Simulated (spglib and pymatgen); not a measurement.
Cs2CrF6: one structure

A powder of Cs$_{2}$CrF$_{6}$ is cubic.

Simulated powder pattern, Cu Kα, λ = 1.54184 Å (kinematic, ideal powder, no thermal factors, no anomalous dispersion; the 18 strongest lines at most, above 1 %, up to 2θ = 90°):

```csv
2θ (°),I/Imax (%)
16.76,23
19.38,34
27.54,100
32.41,3.5
33.89,44
39.34,38
44.21,23
48.69,35
51.85,4.8
56.85,22
60.65,12
64.31,22
67.86,12
71.32,6.3
74.71,3.8
78.05,22
84.62,3.0
87.88,8.3
```

**Question.** Index the lines and give the lattice centring and cell parameters.

**Answer.** With 1/d² = (h² + k² + l²)/a², the values of sin²θ stand in the ratios 3 : 4 : 8 : 11 : 12 : 16 : 20 : 24 : 27 : 32 : 36 : 40 : 44 : 48 : 52 : 56 : 64 : 68. Centring F, a = 9.1618 Å, b = 9.1618 Å, c = 9.1618 Å, α = 90.00°, β = 90.00°, γ = 90.00°. Lines: 16.76° (111), 19.38° (200), 27.54° (220), 32.41° (311), 33.89° (222), 39.34° (400), 44.21° (420), 48.69° (422), 51.85° (511)+(333), 56.85° (440), 60.65° (442)+(600), 64.31° (620), 67.86° (622), 71.32° (444), 74.71° (640), 78.05° (642), 84.62° (800), 87.88° (820)+(644). The structure behind the pattern has space group Fm-3m (No. 225); the lines alone need not fix it.

The structure is the DFT-relaxed one (GGA, GGA+U or r2SCAN) of Materials Project entry mp-557324. By spglib and pymatgen, symprec 0.01 Å.
